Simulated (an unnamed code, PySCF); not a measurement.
Reaction (SMILES): C1[C@H]2C[C@@H]12 -> C1[C@]2C[C@H]12 + H atom (the C-H bond at the site shown breaks; other sites are not compared here)
Each molecule is optimised on its own at B3LYP-D3(BJ)/def2-TZVP (unnamed code).
Geometry of the first species:
```
C
H 1 1.0762
C 1 1.4850 2 129.32
H 3 1.0762 1 129.32 2 0.00
C 1 1.4947 2 129.86 3 -81.22
H 5 1.0847 1 116.94 2 11.34
H 5 1.0895 6 114.30 1 146.14
C 1 1.4947 2 129.86 3 81.22
H 8 1.0847 1 116.94 2 -11.34
H 8 1.0895 9 114.30 3 146.14
```

Wanted: bond dissociation energy (enthalpy at 298 K, with B3LYP-D3(BJ) rigid-rotor harmonic-oscillator terms from PySCF), in eV. Cores are frozen in the correlated levels unless marked. UHF or UKS for open shells. Spin-orbit coupling is left out. Non-relativistic. CBS(X,Y): correlation extrapolated as X^-3; Hartree-Fock from the larger set. The bracket is a focal-point correction in the basis named.

| level | program | bond dissociation energy (eV) | minus last row |
|---|---|---|---|
| HF-D4/def2-TZVPD | PySCF + dftd4 | 3.96 | -0.98 |
| RI-HF/aug-cc-pVTZ | unnamed code | 3.91 | -1.03 |
| BLYP/def2-TZVPD | unnamed code | 4.67 | -0.27 |
| B97M-V/def2-TZVPD | unnamed code | 4.81 | -0.13 |
| TPSSh-D4/def2-TZVPD | PySCF + dftd4 | 4.81 | -0.13 |
| TPSSh/def2-TZVPD | PySCF | 4.79 | -0.15 |
| HSE06-D4/def2-TZVPD | unnamed code + dftd4 | 4.77 | -0.17 |
| MP2/cc-pVTZ | unnamed code | 4.91 | -0.03 |
| RI-MP2/cc-pVQZ | unnamed code | 4.95 | 0.01 |
| RI-MP2/CBS(cc-pVTZ,cc-pVQZ)+[CCSD(T)-MP2]/cc-pVTZ | unnamed code | 4.94 | 0.00 |
